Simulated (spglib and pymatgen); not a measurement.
Space group P2₁/m (No. 11); a = 4.781 Å, b = 7.283 Å, c = 4.812 Å, α = γ = 90.00°, β = 94.90°

| atom | site | symmetry | x | y | z |
|---|---|---|---|---|---|
| Bi | 2e | m | 0.1312 | 0.7500 | 0.1369 |
| P | 2e | m | 0.3400 | 0.2500 | 0.3321 |
| O | 4f | 1 | 0.1895 | 0.0851 | 0.1747 |
| O | 2e | m | 0.2969 | 0.2500 | 0.6467 |
| O | 2e | m | 0.6600 | 0.2500 | 0.3071 |

Do the factor-group analysis of the Γ-point phonons.

Point group 2/m, 12 atoms in the primitive cell, 36 modes. Γ = 11Ag + 7Bg + 7Au + 11Bu. Acoustic: Au + 2Bu. IR active: 6Au + 9Bu. Raman active: 11Ag + 7Bg. Silent: none. (Labels as in phonopy's character tables, standard setting.)

Structure: Materials Project mp-558798, relaxed with DFT. By spglib and pymatgen, symprec 0.01 Å.
